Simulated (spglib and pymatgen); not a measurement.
# MnAl: a form to analyse

MnAl: cubic, a = 2.9479 Å, b = 2.9479 Å, c = 2.9479 Å, α = 90.00°, β = 90.00°, γ = 90.00°.

Task: Compute d for (-1 0 2) and (3 0 -1) and their interplanar angle.

Result: d(-1 0 2) = 1.318 Å, d(3 0 -1) = 0.932 Å, angle between normals 135.0°; both lie in the zone [010].

Task: Give the spacings of the planes (122) and (231) and the angle between them.

Result: d(122) = 0.983 Å, d(231) = 0.788 Å, angle between normals 27.0°; both lie in the zone [-4 3 -1].

Task: Give the spacings of the planes (111) and (203) and the angle between them.

Result: d(111) = 1.702 Å, d(203) = 0.818 Å, angle between normals 36.8°; both lie in the zone [3 -1 -2].

Coordinates from mp-12067 of the Materials Project (computed, not measured). Analysis: spglib and pymatgen, 0.01 Å.
